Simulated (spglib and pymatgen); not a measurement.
## YbSn$_{3}$ structure problem

```
CELL_PARAMETERS angstrom
      4.73096     0.00000     0.00000
      0.00000     4.73096     0.00000
      0.00000     0.00000     4.73096
ATOMIC_POSITIONS crystal
  Yb 0.00000 0.00000 0.00000
  Sn 0.00000 0.50000 0.50000
  Sn 0.50000 0.00000 0.50000
  Sn 0.50000 0.50000 0.00000
```

Task: Compute the reciprocal basis b1, b2, b3 (a_i·b_j = 2π δ_ij).

Result: rows in 1/Å:
```
1.3281  0.0000  0.0000
0.0000  1.3281  0.0000
0.0000  0.0000  1.3281
```

Zone volume 2.343 Å⁻³.

Task: Reduce the Γ-centred 7×7×7 Monkhorst–Pack mesh by symmetry and time reversal: how many points are left?

Result: 20 of 343.

Task: Which high-symmetry points and path would a band plot use?

Result: This is not unique; one that fits is the path of Hinuma et al. (seekpath, lattice type cP2): Γ–X, X–M, M–Γ, Γ–R, R–X, R–M.

```tsv
point	k1	k2	k3
Γ	0.0000	0.0000	0.0000
X	0.0000	0.5000	0.0000
M	0.5000	0.5000	0.0000
R	0.5000	0.5000	0.5000
```

Coordinates from mp-2751 of the Materials Project (computed, not measured). Analysis: spglib and pymatgen, 0.01 Å.
